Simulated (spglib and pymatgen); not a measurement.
An unreduced description of a crystal follows.

```
CrNi2BO5
1.0
    0.00000     0.00000    -3.03187
   -9.31168     0.00000     0.00000
    9.31168    12.24053     3.03187
B Cr Ni O
4 4 8 20
Direct
  0.05092   0.55236   0.07136
  0.55092   0.00696   0.57136
  0.83052   0.83196   0.85096
  0.33052   0.28656   0.35096
  0.80392   0.27366   0.82436
  0.57752   0.56526   0.59796
  0.07752   0.04726   0.09796
  0.30392   0.79166   0.32436
  0.40872   0.63826   0.92916
  0.69072   0.41946   0.71116
  0.19072   0.41946   0.21116
  0.69072   0.91946   0.21116
  0.90872   0.63666   0.42916
  0.47272   0.20226   0.99316
  0.97272   0.20066   0.49316
  0.19072   0.91946   0.71116
  0.95272   0.52916   0.97316
  0.33382   0.17096   0.85426
  0.54942   0.15346   0.56986
  0.73222   0.80976   0.75266
  0.45272   0.83376   0.47316
  0.64922   0.02916   0.66966
  0.33202   0.43606   0.35246
  0.42872   0.30976   0.44916
  0.26772   0.37886   0.78816
  0.11372   0.46006   0.63416
  0.83202   0.68546   0.85246
  0.23222   0.11216   0.25266
  0.76772   0.61406   0.28816
  0.54762   0.88476   0.06806
  0.83382   0.95416   0.35426
  0.04762   0.66796   0.56806
  0.61372   0.22486   0.13416
  0.14922   0.72676   0.16966
  0.92872   0.00516   0.94916
  0.04942   0.40286   0.06986
```

### Question
Find the space group, the conventional cell and the occupied Wyckoff positions.

### Answer
Orthorhombic, point group mmm, Pearson symbol oP36; the primitive cell holds 36 atoms. Sites, in one of the equivalent choices of origin:

Space group Pbam (No. 55); a = 9.312 Å, b = 12.241 Å, c = 3.032 Å, α = 90.00°, β = 90.00°, γ = 90.00°

```
atom  site  symmetry       x       y       z
----  ----  --------  ------  ------  ------
Cr      4g       ..m  0.2410  0.3868  0.0000
Ni      2d     ..2/m  0.0000  0.5000  0.5000
Ni      4h       ..m  0.0008  0.2180  0.5000
Ni      2a     ..2/m  0.0000  0.0000  0.0000
B       4g       ..m  0.2727  0.1398  0.0000
O       4h       ..m  0.1084  0.3569  0.5000
O       4g       ..m  0.1247  0.1413  0.0000
O       4h       ..m  0.3824  0.4230  0.5000
O       4g       ..m  0.3477  0.2380  0.0000
O       4g       ..m  0.3488  0.0415  0.0000
```

Structure: Materials Project mp-1213761, relaxed with DFT. By spglib and pymatgen, symprec 0.01 Å.
